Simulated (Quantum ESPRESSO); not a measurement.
**Magnetic state of Er3InN from several starts**

Wanted: the moments of Er3InN and the energy of each order that was tried.

Calculated with Quantum ESPRESSO 7.5; PBE with U = 6 eV on Er f (atomic projectors); plane waves with SSSP 1.3 efficiency PBE potentials, no spin-orbit coupling.

This is a report of a sequence of runs, with most program output left out.

## (1) The structure

The structure is cubic, space group Pm-3m (No. 221). The conventional cell has a = 4.737 Å, b = 4.737 Å, c = 4.737 Å, α = 90.00°, β = 90.00°, γ = 90.00°. Nearest to Er lie 2 N at 2.37 Å. In has 12 Er at 3.35 Å nearest. Nearest to N lie 6 Er at 2.37 Å. Farther neighbours and most contacts between anions are not listed.

The cell comes from the Crystallography Open Database.

## (2) Start 1: ferro +++

The signs are those of the starting moments on the seeded atoms, the atoms that are given a moment.

File pw.in:

```
&CONTROL
  calculation = 'scf'
  prefix = 'pwscf'
  outdir = './tmp'
  pseudo_dir = './pseudo'
  disk_io = 'nowf'
/
&SYSTEM
  ibrav = 0
  celldm(1) = 8
  nat = 5
  ntyp = 3
  ecutwfc = 60
  ecutrho = 480
  nbnd = 58
  occupations = 'smearing'
  smearing = 'mp'
  degauss = 0.01984463
  nspin = 2
  starting_magnetization(1) = 0.1364
  starting_magnetization(2) = 0
  starting_magnetization(3) = 0
/
&ELECTRONS
  conv_thr = 1d-08
  electron_maxstep = 150
  mixing_beta = 0.3
  mixing_ndim = 4
/
ATOMIC_SPECIES
Er    167.2590 Er.paw.z_22.atompaw.wentzcovitch.v1.2.upf
In    114.8180 In.pbe-dn-rrkjus_psl.0.2.2.UPF
N      14.0070 N.pbe-n-radius_5.UPF
CELL_PARAMETERS alat
   1.1188595952378    0.0000000000000    0.0000000000000
   0.0000000000000    1.1188595952378    0.0000000000000
   0.0000000000000    0.0000000000000    1.1188595952378
ATOMIC_POSITIONS crystal
Er      0.5000000000    0.5000000000    0.0000000000
Er      0.0000000000    0.5000000000    0.5000000000
Er      0.5000000000    0.0000000000    0.5000000000
In      0.0000000000    0.0000000000    0.0000000000
N       0.5000000000    0.5000000000    0.5000000000
K_POINTS automatic
6 6 6 0 0 0
HUBBARD {atomic}
U Er-4f 6.0000
```

Started as:

```bash
> OMP_NUM_THREADS=1 mpirun -n 4 pw.x -nk 4 -in pw.in > pw.out
```

Wall time 4.8 min (4 MPI ranks of Intel Xeon 6975P-C (Granite Rapids), shared host); peak memory 2 GiB.

Spin moment in the atom's sphere by atom:

```csv
atom,spin moment in the atom's sphere (μB)
Er1,2.62
Er2,2.62
Er3,2.62
In4,-0.01
N5,0.00
```

Numbers from this step:

```
smearing term TS       : 0.2787 eV
magnetization          : 8.049 μB
absolute magnetization : 8.091 μB
final state            : ferromagnetic
```

## (3) Run 2 (ferri ++−)

File pw.in:

```
&CONTROL
  calculation = 'scf'
  prefix = 'pwscf'
  outdir = './tmp'
  pseudo_dir = './pseudo'
  disk_io = 'nowf'
/
&SYSTEM
  ibrav = 0
  celldm(1) = 8
  nat = 5
  ntyp = 4
  ecutwfc = 60
  ecutrho = 480
  nbnd = 55
  occupations = 'smearing'
  smearing = 'mp'
  degauss = 0.01984463
  nspin = 2
  starting_magnetization(1) = 0.1364
  starting_magnetization(2) = -0.1364
  starting_magnetization(3) = 0
  starting_magnetization(4) = 0
/
&ELECTRONS
  conv_thr = 1d-08
  electron_maxstep = 150
  mixing_beta = 0.3
  mixing_ndim = 4
/
ATOMIC_SPECIES
Er1   167.2590 Er.paw.z_22.atompaw.wentzcovitch.v1.2.upf
Er2   167.2590 Er.paw.z_22.atompaw.wentzcovitch.v1.2.upf
In    114.8180 In.pbe-dn-rrkjus_psl.0.2.2.UPF
N      14.0070 N.pbe-n-radius_5.UPF
CELL_PARAMETERS alat
   1.1188595952378    0.0000000000000    0.0000000000000
   0.0000000000000    1.1188595952378    0.0000000000000
   0.0000000000000    0.0000000000000    1.1188595952378
ATOMIC_POSITIONS crystal
Er1     0.5000000000    0.5000000000    0.0000000000
Er1     0.0000000000    0.5000000000    0.5000000000
Er2     0.5000000000    0.0000000000    0.5000000000
In      0.0000000000    0.0000000000    0.0000000000
N       0.5000000000    0.5000000000    0.5000000000
K_POINTS automatic
6 6 6 0 0 0
HUBBARD {atomic}
U Er1-4f 6.0000
U Er2-4f 6.0000
```

It took 12 min on 4 MPI ranks; peak memory 2.3 GiB; 46 min of CPU time.

Spin moment in the atom's sphere by atom:

```csv
atom,spin moment in the atom's sphere (μB)
Er1,3.06
Er2,3.06
Er3,-2.98
In4,-0.02
N5,-0.02
```

This step gave:

```yaml
smearing_term_ts: -0.05526 eV
magnetization: 3.275 μB
absolute_magnetization: 9.433 μB
final_state: ferrimagnetic
```

## (4) Run 3 (no spin polarisation)

File pw.in:

```
&CONTROL
  calculation = 'scf'
  prefix = 'pwscf'
  outdir = './tmp'
  pseudo_dir = './pseudo'
  disk_io = 'nowf'
/
&SYSTEM
  ibrav = 0
  celldm(1) = 8
  nat = 5
  ntyp = 3
  ecutwfc = 60
  ecutrho = 480
  nbnd = 53
  occupations = 'smearing'
  smearing = 'mp'
  degauss = 0.01984463
/
&ELECTRONS
  conv_thr = 1d-08
  electron_maxstep = 150
  mixing_beta = 0.3
  mixing_ndim = 4
/
ATOMIC_SPECIES
Er    167.2590 Er.paw.z_22.atompaw.wentzcovitch.v1.2.upf
In    114.8180 In.pbe-dn-rrkjus_psl.0.2.2.UPF
N      14.0070 N.pbe-n-radius_5.UPF
CELL_PARAMETERS alat
   1.1188595952378    0.0000000000000    0.0000000000000
   0.0000000000000    1.1188595952378    0.0000000000000
   0.0000000000000    0.0000000000000    1.1188595952378
ATOMIC_POSITIONS crystal
Er      0.5000000000    0.5000000000    0.0000000000
Er      0.0000000000    0.5000000000    0.5000000000
Er      0.5000000000    0.0000000000    0.5000000000
In      0.0000000000    0.0000000000    0.0000000000
N       0.5000000000    0.5000000000    0.5000000000
K_POINTS automatic
6 6 6 0 0 0
HUBBARD {atomic}
U Er-4f 6.0000
```

It took 78 s on 4 MPI ranks; peak memory 1.8 GiB.

Read from the output:

- smearing term TS: -0.04612 eV
- final state: non-magnetic (no spin polarisation)

## (5) What a mistake does

As a test, an input with a fault in it is run.

Changes to pw.in since step 4:

```diff
@@ -9,3 +9,2 @@
   ibrav = 0
-  celldm(1) = 8
   nat = 5
@@ -14,3 +13,3 @@
   ecutrho = 480
-  nbnd = 53
+  nbnd = 58
   occupations = 'smearing'
@@ -18,2 +17,5 @@
   degauss = 0.01984463
+  starting_magnetization(1) = 0.1364
+  starting_magnetization(2) = 0
+  starting_magnetization(3) = 0
 /
@@ -21,3 +23,3 @@
   conv_thr = 1d-08
-  electron_maxstep = 150
+  electron_maxstep = 60
   mixing_beta = 0.3
@@ -29,6 +31,6 @@
 N      14.0070 N.pbe-n-radius_5.UPF
-CELL_PARAMETERS alat
-   1.1188595952378    0.0000000000000    0.0000000000000
-   0.0000000000000    1.1188595952378    0.0000000000000
-   0.0000000000000    0.0000000000000    1.1188595952378
+CELL_PARAMETERS angstrom
+   4.7366000000    0.0000000000    0.0000000000
+   0.0000000000    4.7366000000    0.0000000000
+   0.0000000000    0.0000000000    4.7366000000
 ATOMIC_POSITIONS crystal
```

Elapsed: 70 s, on 4 MPI ranks; peak memory 1.4 GiB.

The run converged, but its input is faulty, so its numbers are not to be trusted.

The fault in the input: starting_magnetization without nspin.

## (6) The states side by side

An order is kept where moments of 0.15 μB or more survive with the typed signs; meshes match where a doubled cell samples the same k points as the first cell.

Ferrimagnetic means that a moment over 0.15 μB on a transition or rare-earth metal, induced ones included, opposes the net moment. Orders:

```csv
start,final state,typed order kept,energy over the lowest (meV a seeded atom),largest site moment (μB),net moment (μB a cell of the first run),mesh matched,CPU time (s)
ferro +++,ferromagnetic,yes,2308,2.617,8.049,yes,1142
ferri ++-,ferrimagnetic,yes,0,3.062,3.275,yes,2776
no spin polarisation,non-magnetic,-,3493,0,0,yes,310.5
```

## (7) Fillings of the first corrected shells

```csv
start,type,spin,occupation numbers
ferro +++,Er,up,0.998 0.999 0.999 0.999 1.000 1.000 1.000
ferro +++,Er,down,0.002 0.436 0.436 0.530 0.997 0.997 0.997
ferro +++,Er,up,0.998 0.999 0.999 0.999 1.000 1.000 1.000
ferro +++,Er,down,0.002 0.436 0.436 0.530 0.997 0.997 0.997
ferri ++-,Er1,up,1.000 1.000 1.000 1.000 1.000 1.000 1.000
ferri ++-,Er1,down,-0.022 -0.016 0.010 1.000 1.000 1.000 1.000
ferri ++-,Er1,up,1.000 1.000 1.000 1.000 1.000 1.000 1.000
ferri ++-,Er1,down,-0.022 -0.016 0.010 1.000 1.000 1.000 1.000
```

## (8) Summary of results

```yaml
moments_largest_by_run: 2.62, 3.06, 0 μB
spread_of_the_energies_of_the_runs_with_moments: 2308 meV a seeded atom
```

In words: Under a U these runs seem to end in unlike orbital states: the fillings of their corrected shells differ, or their energies lie too far apart for exchange alone. The differences are then no exchange energies, and the ranking says little of the magnetic order. Seeding all runs from one set of occupation matrices is the usual remedy. Open 4f shells have many stationary orbital fillings, so the state need not be the lowest, and spin-only moments miss the orbital part. The smearing is not Fermi–Dirac, so its width is no temperature.

[Logs and program files are shortened in this print: banners, set-up blocks, solver, clock and traceback lines can be left out without a mark of their own.]

[Logs are printed without paths, hosts, clocks, repeated set-up lines and the standing remarks that a program may print on its own settings, such as how far it seeks lower states.]

[Hosts, paths, dates, database ids (printed as entryN), source tags and the programs' standing remarks are cut or masked in the printed files.]

[Where a cell is said to come from a database of computed structures, the database is the Materials Project.]
